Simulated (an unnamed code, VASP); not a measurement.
# Cross-check of SbTeCl (1T-SbTeCl monolayer) between VASP and the unnamed code, part 2 of 2

Aim: how closely do two programs agree when they are given the same cell, functional and k mesh? Of the first pair: The structure shown is the start of the unnamed-code relaxation below; VASP solves that cell, so the two are compared at the walk's first step.

VASP 6.6.1 and the unnamed code.

So far: The structure; the unnamed code: relaxation, RPBE with D3(BJ); VASP: single point, RPBE with D3(BJ), start cell, pair 1.

**3. VASP: single point, RPBE with D3(BJ), start cell, pair 1 (continued)**

Level of this step: RPBE with D3(BJ); plane waves and PAW (Cl, Sb, Te) (VASP).

Numbers of over 12 decimals in the logs are rounded to 6 here.

From OUTCAR (step 3):

```text
ion  position               nearest neighbor table
   1  0.667  0.333  0.304-   2 2.66   2 2.66   2 2.66
   2  0.000  0.000  0.345-   1 2.66   1 2.66   1 2.66   3 2.92   3 2.92   3 2.92
   3  0.333  0.667  0.402-   2 2.92   2 2.92   2 2.92

  LATTYP: Found a hexagonal cell.
 ALAT       =     4.1200000000
 C/A-ratio  =     7.1742402913

 Subroutine GETGRP returns: Found  6 space group operations
 (whereof  6 operations were pure point group operations)

The static configuration has the point symmetry C_3v.

 Found     19 irreducible k-points:

   k-points           NKPTS =     19   k-points in BZ     NKDIM =     19   number of bands    NBANDS=     15

   dimension x,y,z NGX =    28 NGY =   28 NGZ =  196
   dimension x,y,z NGXF=    56 NGYF=   56 NGZF=  392

   ENCUT  =  400.0 eV  29.40 Ry    5.42 a.u.   6.72  6.72 48.20*2*pi/ulx,y,z

   NELECT =      18.0000    total number of electrons

 k-points in reciprocal lattice and weights: Automatic mesh
   0.00000000  0.00000000  0.00000000       0.007
   0.08333333  0.00000000  0.00000000       0.042
   0.16666667  0.00000000  0.00000000       0.042
   0.25000000 -0.00000000  0.00000000       0.042
   0.33333333 -0.00000000  0.00000000       0.042
   0.41666667  0.00000000  0.00000000       0.042
   0.50000000 -0.00000000  0.00000000       0.021
   0.08333333  0.08333333  0.00000000       0.042
   0.16666667  0.08333333  0.00000000       0.083
[...]
0.33333333  0.25000000  0.00000000       0.083
   0.33333333  0.33333333  0.00000000       0.014

 dipolmoment           0.000000      0.000000     -0.004546 electrons x Angstroem

 average (electrostatic) potential at core
       1 -99.1374       2 -96.2756       3 -97.0971

 E-fermi :  -2.6944

 k-point     1 :       0.0000    0.0000    0.0000
  band No.  band energies     occupation
    ...
      5      -7.1901      2.00000
      6      -6.0508      2.00000
      7      -4.0881      2.00000
      8      -4.0051      2.00000
      9      -4.0051      2.00000
     10      -1.9806      0.00000
     11      -0.8918      0.00000
     12      -0.8918      0.00000
     13       1.4977      0.00000
     14       1.5657      0.00000
    ...

 k-point     2 :       0.0833    0.0000    0.0000
  band No.  band energies     occupation
    ...
      5      -7.2550      2.00000
      6      -5.9674      2.00000
      7      -4.5116      2.00000
      8      -4.0440      2.00000
      9      -3.9152      2.00000
     10      -1.5448      0.00000
     11      -0.9108      0.00000
     12      -0.7676      0.00000
     13       1.5756      0.00000
     14       1.6555      0.00000
    ...

 k-point     3 :       0.1667    0.0000    0.0000
  band No.  band energies     occupation
    ...
      5      -7.4216      2.00000
      6      -6.0126      2.00000
      7      -5.0616      2.00000
      8      -4.1479      2.00000
      9      -3.7073      2.00000
     10      -1.4595      0.00000
     11      -0.4406      0.00000
     12      -0.2650      0.00000
     13       1.7364      0.00000
     14       1.9364      0.00000
    ...

 Edisp (eV)   -4.02771

  Total      -0.54357    -0.54357     0.92609     0.00000    -0.00000    -0.00000
  in kB      -2.00431    -2.00431     3.41482     0.00000    -0.00000    -0.00000
  external pressure =       -0.20 kB  Pullay stress =        0.00 kB

  energy-cutoff  :      400.00
  volume of cell :      434.51
      direct lattice vectors                 reciprocal lattice vectors
     4.120000000  0.000000000  0.000000000     0.242718447  0.140133547  0.000000000
    -2.060000000  3.568025000  0.000000000     0.000000000  0.280267095  0.000000000
     0.000000000  0.000000000 29.557870000     0.000000000  0.000000000  0.033831937

 POSITION                                       TOTAL-FORCE (eV/Angst)
 -----------------------------------------------------------------------------------
      2.06000      1.18934      9.00000        -0.000000     -0.000000     -1.290541
      0.00000      0.00000     10.18662         0.000000      0.000000      1.636500
      0.00000      2.37868     11.87894         0.000000     -0.000000     -0.345959
 -----------------------------------------------------------------------------------
    total drift:                               -0.000000     -0.000228     -0.000029

  FREE ENERGIE OF THE ION-ELECTRON SYSTEM (eV)
  ---------------------------------------------------
  free  energy   TOTEN  =       -13.1574294849 eV

  energy  without entropy=      -13.1574294698  energy(sigma->0) =      -13.15742948

 vacuum level on the upper side and lower side of the slab         2.058         2.114

 total charge
# of ion       s       p       d       tot
------------------------------------------
    1        1.623   3.535   0.000   5.158
    2        1.337   0.909   0.075   2.321
    3        1.387   1.975   0.028   3.390
--------------------------------------------------
tot          4.347   6.419   0.103  10.869

[... 3 further parts left out ...]
```

**4. Side by side**

Known differences besides the potentials themselves: the unnamed code cuts the interaction across the vacuum, VASP repeats the sheet with a dipole correction (LDIPOL); the data sets hold 38 valence electrons in the unnamed code (on its default PAW (the set named soft_2) files) and 18 in VASP; the cutoff is 420 eV in the unnamed code and 400 eV in VASP; the unnamed code makes its cores anew for this functional, VASP keeps those of its PBE data sets. Total energies have different zeros and are not compared.

Forces (eV/Å; atoms numbered as in POSCAR):

```tsv
atom	unnamed code x, y, z	VASP x, y, z
Cl1	0.000, 0.000, -1.325	0.000, 0.000, -1.291
Sb2	0.000, 0.000, 1.697	0.000, 0.000, 1.637
Te3	0.000, 0.000, -0.372	0.000, 0.000, -0.346
```

The forces differ by 25 meV/Å r.m.s., which is 3.5 % of the r.m.s. force of 0.704 eV/Å (both taken over all components). Where the cell holds vacuum, a pressure given here is an average over it and none of the material.

**5. The unnamed code: relaxation, RPBE with D3(BJ)**

This run makes the geometry at which the two programs are then compared.

The structure compared here is the end of the unnamed-code relaxation.

This is the run of step 2 again, met here at its other cell.

**6. VASP: single point, RPBE with D3(BJ), relaxed cell, pair 2**

The same cell, functional, mesh and smearing now go to VASP, with its own data sets.

The input, INCAR:

```
SYSTEM = SbTeCl
PREC = Accurate
ENCUT = 400
EDIFF = 1E-06
NELM = 120
ISMEAR = -1
SIGMA = 0.05
LREAL = .FALSE.
ALGO = Normal
GGA = RP
IVDW = 12
NBANDS = 15
LORBIT = 11
LWAVE = .FALSE.
LCHARG = .FALSE.
ISIF = 2
LDIPOL = .TRUE.
IDIPOL = 3
DIPOL = 0.5 0.5 0.35
LVHAR = .TRUE.
LASPH = .TRUE.
GGA_COMPAT = .FALSE.
EFERMI = MIDGAP
NELMDL = -8
```

The input, POSCAR:

```
SbTeCl
1.0
    3.8034218592      0.0000000000      0.0000000000
   -1.9017109296      3.2938599514      0.0000000000
    0.0000000000      0.0000000000     29.5578704760
Cl Sb Te
1 1 1
Direct
    0.6666666667      0.3333333333      0.2918639099
    0.0000000000      0.0000000000      0.3492826601
    0.3333333333      0.6666666667      0.4098614609
```

The input, KPOINTS:

```
Automatic mesh
0
Gamma
12 12 1
0 0 0
```

The projector-augmented-wave data sets are Cl, Sb and Te (PBE family, release 64).

Launch:

```
$ mpirun -np 1 vasp_std
```

What it wrote:

```text
[banner, memory and clock lines left out]
running    1 mpi-ranks, on    1 nodes
[...]
[... a notice as in an earlier step ...]

 LDA part: xc-table for (Slater+PW92), standard interpolation
 POSCAR, INCAR and KPOINTS ok, starting setup
[...]
entering main loop
       N       E                     dE             d eps       ncg     rms          rms(c)
DAV:   1     0.132709984738E+03    0.13271E+03   -0.45364E+03   570   0.653E+02
DAV:   2     0.101583522177E+02   -0.12255E+03   -0.11385E+03   993   0.133E+02
DAV:   3    -0.877696100594E+01   -0.18935E+02   -0.18725E+02   696   0.663E+01
DAV:   4    -0.931075481616E+01   -0.53379E+00   -0.53267E+00   738   0.142E+01
[...]
DAV:  23    -0.903947113938E+01   -0.46657E-05   -0.13621E-07   559   0.134E-03    0.522E-04
DAV:  24    -0.903947438766E+01   -0.32483E-05   -0.90046E-08   530   0.988E-04    0.513E-04
DAV:  25    -0.903947518059E+01   -0.79293E-06   -0.15636E-08   544   0.461E-04
   1 F= -.13556789E+02 E0= -.13556789E+02  d E =-.555948E-09
```

From OUTCAR (step 6):

```text
 Edisp (eV)   -4.51731

  Total      -0.06774    -0.06774     0.02089    -0.00000     0.00000     0.00000
  in kB      -0.29307    -0.29307     0.09040    -0.00000     0.00000     0.00000
  external pressure =       -0.17 kB  Pullay stress =        0.00 kB

 POSITION                                       TOTAL-FORCE (eV/Angst)
 -----------------------------------------------------------------------------------
      1.90171      1.09795      8.62688         0.000000     -0.000000      0.040425
      0.00000      0.00000     10.32405        -0.000000      0.000000     -0.100527
     -0.00000      2.19591     12.11463        -0.000000      0.000000      0.060102
 -----------------------------------------------------------------------------------
    total drift:                               -0.000000      0.000000      0.000133

  FREE ENERGIE OF THE ION-ELECTRON SYSTEM (eV)
  ---------------------------------------------------
  free  energy   TOTEN  =       -13.5567892476 eV

  energy  without entropy=      -13.5567892471  energy(sigma->0) =      -13.55678925

[... 1 part as in an earlier step ...]

[... 2 further parts left out ...]
[key lines of the parts left out:]
E-fermi :  -1.9073
```

**7. Comparison**

What differs besides the data sets and the points named for the pairs above, as far as they apply: the data sets hold 38 valence electrons in the unnamed code (on its default PAW (the set named soft_2) files) and 18 in VASP. Total energies have different zeros and are not compared.

Compared:

```tsv
quantity	unnamed code	VASP	difference
gap on the k mesh (eV)	2.062	2.038	+0.024
```

Forces (eV/Å; atoms numbered as in POSCAR):

```tsv
atom	unnamed code x, y, z	VASP x, y, z
Cl1	0.000, 0.000, -0.001	0.000, 0.000, 0.040
Sb2	0.000, 0.000, -0.002	0.000, 0.000, -0.101
Te3	0.000, 0.000, 0.004	0.000, 0.000, 0.060
```

The forces differ by 40 meV/Å r.m.s., where the r.m.s. force is 0.002 eV/Å in the unnamed code and 0.041 eV/Å in VASP: the atoms lie near their places of rest in the unnamed code, so a percentage would say little (all taken over all components). A gap on the mesh is an upper bound, since the band edges may lie between its points. Where the cell holds vacuum, a pressure given here is an average over it and none of the material.

**8. What came out**

- r.m.s. force difference (single point, RPBE with D3(BJ), start cell, pair 1): 3.5 % of the r.m.s. force
- r.m.s. force difference (single point, RPBE with D3(BJ), relaxed cell, pair 2): 40 meV/Å

What this shows: The r.m.s. force difference is 40 meV/Å (single point, RPBE with D3(BJ), relaxed cell, pair 2), beyond the 12 meV/Å picked in this series as the mark of a large difference. The data sets hold unlike numbers of valence electrons (38 in the unnamed code and 18 in VASP), so part of the differences may come from the potentials. What causes the difference of the single point, RPBE with D3(BJ), start cell, pair 1 pair stays open here. What causes the difference of the single point, RPBE with D3(BJ), relaxed cell, pair 2 pair stays open here. Such differences can come from data sets, numerical settings and the points named under the comparisons, not from the functional's error against experiment.

[Lines on the potential files, build, host, timing and source positions are cut from VASP's logs without a mark.]

[Logs are printed without paths, hosts, clocks, repeated set-up lines and the standing remarks that a program may print on its own settings, such as how far it seeks lower states.]

[Hosts, paths, dates, database ids (printed as entryN), source tags and the programs' standing remarks are cut or masked in the printed files.]

[VASP runs that did not converge can be left out without a line of their own.]
